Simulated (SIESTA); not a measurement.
Band structure of RuPt (P1, 2 atoms in the cell).

```
CELL_PARAMETERS angstrom
      2.74633     0.00000     0.00000
      0.00000     2.74633     0.00000
      0.00000     0.00000     3.91487
ATOMIC_POSITIONS crystal
  Ru 0.97906 0.00229 0.00204
  Pt 0.52094 0.49772 0.49796
```

Method of the run: GGA PBEsol, numerical atomic orbitals DZP, PseudoDojo PBEsol standard norm-conserving potentials (rewritten from UPF to PSML) run with SIESTA.

Settings: XC.functional = GGA; XC.authors = PBEsol; potentials = PseudoDojo PBEsol standard; PAO.BasisSize = DZP; PAO.EnergyShift = 0.005 Ry; MeshCutoff = 300 Ry; kgrid.MonkhorstPack = 9 9 6; OccupationFunction = FD; ElectronicTemperature = 0.1 eV; MaxSCFIterations = 150; SCF.Mixer.Method = Pulay; SCF.Mixer.Weight = 0.1; SCF.Mixer.History = 8; SCF.DM.Tolerance = 1.0E-04.

The starting cell comes from a database of computed structures (which also holds hypothetical and non-ambient phases and stackings), without a prior relaxation at this level. Its atoms were displaced at random from the sites of space group no. 123. Spin-orbit coupling is off. Spin polarisation is off. Values carry the incompleteness of an atom-centred basis.

Levels in eV from the Fermi level, bands 14 to 19:
```tsv
point	14	15	16	17	18	19
Γ	-3.17	-1.46	-1.11	0.87	1.04	1.15
X	-3.45	-2.65	-2.02	-1.17	-0.33	1.86
M	0.18	0.87	0.98	1.00	1.88	2.58
Z	-2.51	-2.45	-1.58	-1.33	-0.75	-0.71
R	-2.80	-0.22	0.08	0.34	0.46	0.76
A	-3.52	-2.18	-0.53	0.18	1.88	8.54
```

Bands cross the Fermi level along this path, so the cell is metallic at this level.

Higher empty bands are left out: an atom-centred basis made for the valence describes them poorly.
